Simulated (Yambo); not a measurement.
Yambo run on LiYSe2 (space group R-3m, No. 166). The wavefunctions are PBE (stringent potentials; pw.x of Quantum ESPRESSO, ONCV potentials, without SOC) ones on a 4×4×4 mesh (31 occupied bands); a = b = c = 6.7862 Å, α = β = γ = 34.39°.

Yambo input:

```
rim_cut
gw0
dyson
el_el_corr
HF_and_locXC
cohsex
em1s
RandQpts= 1000000
RandGvec= 1 Ry
EXXRLvcs= 104 Ry
VXCRLvcs= 416 Ry
Chimod= "HARTREE"
% BndsRnXs
 21 | 266 |
%
NGsBlkXs= 12 Ry
% LongDrXs
 1.0 | 1.0 | 1.0 |
%
ExtendOut
% QPkrange
 1 | 1 | 31 | 31 |
 7 | 7 | 31 | 32 |
%
```

k points by index: 1 = Γ, 7 = F.

Resulting energies as the program prints them:

```
#    K-point    Band    Eo [eV]    E [eV]    E-Eo [eV]    Vxc [eV]    Vnlxc [eV]    Sc|Eo [eV]    Re(Z)    Im(Z)
#
    1    31    0.000000    -2.782540    -2.782540    -14.23359    -16.44183    -0.574307    1.000000    0.000000
    7    31    -1.218067    -4.165718    -2.947651    -13.22892    -16.00693    -0.169642    1.000000    0.000000
    7    32    1.422905    0.293565    -1.129340    -10.69187    -6.347042    -5.474171    1.000000    0.000000
```
(The two width columns are left out.) Convergence of these settings isn't established.

Geometry relaxed with PBEsol.

The structure is a Materials Project entry; no match was found in the copy of COD used, and its stability was not checked.
